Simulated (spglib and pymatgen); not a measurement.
```cif
data_F24Fe4Li4Sr4
_chemical_formula_sum 'Li4 Sr4 Fe4 F24'
_space_group_name_H-M_alt 'P21/c'
_space_group_IT_number 14
_space_group_name_Hall '-P 2ybc'
_cell_length_a 5.37315
_cell_length_b 8.92291
_cell_length_c 10.38544
_cell_angle_alpha 90.000
_cell_angle_beta 92.172
_cell_angle_gamma 90.000
loop_
_atom_site_label
_atom_site_type_symbol
_atom_site_symmetry_multiplicity
_atom_site_Wyckoff_symbol
_atom_site_fract_x
_atom_site_fract_y
_atom_site_fract_z
_atom_site_occupancy
Li1 Li 4 e 0.28700 0.42120 0.24000 1
Sr1 Sr 4 e 0.75390 0.20840 0.00340 1
Fe1 Fe 4 e 0.21670 0.08470 0.25940 1
F1 F 4 e 0.39300 0.23490 0.36100 1
F2 F 4 e 0.11700 0.25560 0.14890 1
F3 F 4 e 0.08450 0.59300 0.14240 1
F4 F 4 e 0.49210 0.04830 0.14030 1
F5 F 4 e 0.62550 0.41890 0.14620 1
F6 F 4 e 0.00640 0.96150 0.13890 1
```

Question: Do the factor-group analysis of the Γ-point phonons.

Answer: Point group 2/m, 36 atoms in the primitive cell, 108 modes. Γ = 27Ag + 27Bg + 27Au + 27Bu. Acoustic: Au + 2Bu. IR active: 26Au + 25Bu. Raman active: 27Ag + 27Bg. Silent: none. (Labels as in phonopy's character tables, standard setting.)

Structure: Materials Project mp-559277, relaxed with DFT. (spglib and pymatgen; tolerance 0.01 Å.)
